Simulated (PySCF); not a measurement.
H4Si2, SMILES `[SiH2]=[SiH2]` (lower singlet), neutral singlet in the gas phase. This singlet lies 1.08 eV below the relaxed triplet at the level composite: frozen-core CCSD(T) with HF/cc-pVQZ and the correlation energy extrapolated as X^-3 from cc-pVTZ and cc-pVQZ, plus CCSDT(Q) minus CCSD(T) in cc-pVDZ // B3LYP-D3(BJ)/def2-TZVP (unnamed code).

Cartesian coordinates (Å):
```xyz
6

Si     1.0761    -0.0831    -0.0262
Si    -1.0761     0.0831     0.0262
H      1.8508     0.1931     1.2026
H      1.8003     0.3112    -1.2535
H     -1.8003    -0.3112     1.2535
H     -1.8508    -0.1930    -1.2026
```
Charge 0, spin multiplicity 1.

All levels are single points at this geometry (B3LYP-D3(BJ)/def2-TZVP); Pople sets use spherical d functions. Orbital energies aren't observables, and empty levels follow the basis.

```csv
level,HOMO (eV),LUMO (eV),gap (eV),dipole (D),"vertical IE, Delta-SCF (eV)"
B3LYP-D3(BJ)/def2-TZVP in PySCF,-5.95,-2.30,3.65,0.00,–
PBE-D3(BJ)/def2-TZVP in PySCF,-5.36,-2.88,2.47,0.00,–
B3LYP/3-21G in PySCF,-6.02,-2.24,3.78,0.00,–
B3LYP/LANL2DZ in PySCF,-6.10,-2.33,3.77,0.00,–
M06-2X/6-31G* in PySCF,-6.86,-1.40,5.47,0.00,–
HF/6-31G* in PySCF,-7.60,0.78,8.38,0.00,6.94
```
